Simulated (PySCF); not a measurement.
Gas-phase reaction: I₂ + 2 OH = 2 HOI

Computed with PySCF (xtb for GFN2) and rigid-rotor harmonic-oscillator thermochemistry at 1 bar. † marks an energy on the PBE0/def2-TZVP geometry and frequencies; other levels use their own. Open shells (unrestricted): OH (multiplicity 2); the rest are closed-shell singlets. GFN2 has no spin-polarisation term. Spin-orbit splitting is ignored; it lowers the true energy and changes the entropy of OH. B3LYP is the form with VWN-RPA correlation. I: scalar-relativistic def2 core potential, no spin-orbit coupling.

PBE0/def2-SVP† gives ΔH°(298 K) = -212 kJ.

What do B3LYP/def2-TZVP†, LDA/def2-TZVP†, GFN2-xTB give?

B3LYP/def2-TZVP†: -239 kJ; LDA/def2-TZVP†: -387 kJ; GFN2-xTB: -487 kJ. For scale, ΔH°(298 K) is -212 kJ at this level, -253 kJ at ωB97M-V/def2-TZVP†, and runs from -487 to -6 kJ over the 18 levels computed.
